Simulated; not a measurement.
Potential energy surface of H2Al, doublet: symmetric bend, bond length relaxed. Scanned: H-Al-H angle. Other coordinates (Al-H bond length) were minimised at B3LYP/def2-TZVP.

Computed with: CCSD(T)/aug-cc-pVDZ = CCSD(T) on UHF/aug-cc-pVDZ, frozen core run with an electronic-structure code; UKS-CAM-B3LYP/aug-cc-pVDZ = unrestricted CAM-B3LYP/aug-cc-pVDZ; UKS-PBE/aug-cc-pVDZ = unrestricted PBE/aug-cc-pVDZ; UKS-BLYP/aug-cc-pVDZ = unnamed code with unrestricted BLYP/aug-cc-pVDZ; CCSDT(Q)/aug-cc-pVDZ = unnamed code with CCSDT(Q) on UHF/aug-cc-pVDZ, frozen core; FCI/aug-cc-pVDZ = unnamed code with full CI/aug-cc-pVDZ, frozen core.

Cost and accuracy over the 15 points of the scan, with FCI/aug-cc-pVDZ as yardstick. Costs are rough ratios of core time on shared cores, each with its mean field (Kohn-Sham runs search longer for lower solutions than correlated ones do); the miss is the largest error against full CI of the profile after the mean shift, in kcal/mol.

Problem. Which is the cheapest of these levels that stays within 0.52 kcal/mol of FCI/aug-cc-pVDZ?

Solution. CCSD(T)/aug-cc-pVDZ.

```json
[
 {"level": "CCSD(T)/aug-cc-pVDZ", "relative cost": "1", "largest error": "0.2"},
 {"level": "UKS-CAM-B3LYP/aug-cc-pVDZ", "relative cost": "1", "largest error": "1.0"},
 {"level": "UKS-PBE/aug-cc-pVDZ", "relative cost": "1", "largest error": "1.6"},
 {"level": "UKS-BLYP/aug-cc-pVDZ", "relative cost": "2", "largest error": "0.9"},
 {"level": "CCSDT(Q)/aug-cc-pVDZ", "relative cost": "20", "largest error": "0.0"}
]
```

Costs within a factor of two of each other count as equal.

The scan ran from 180.0 to 60.0; beyond the range shown the relaxed coordinates jump or full CI changes its symmetry label.
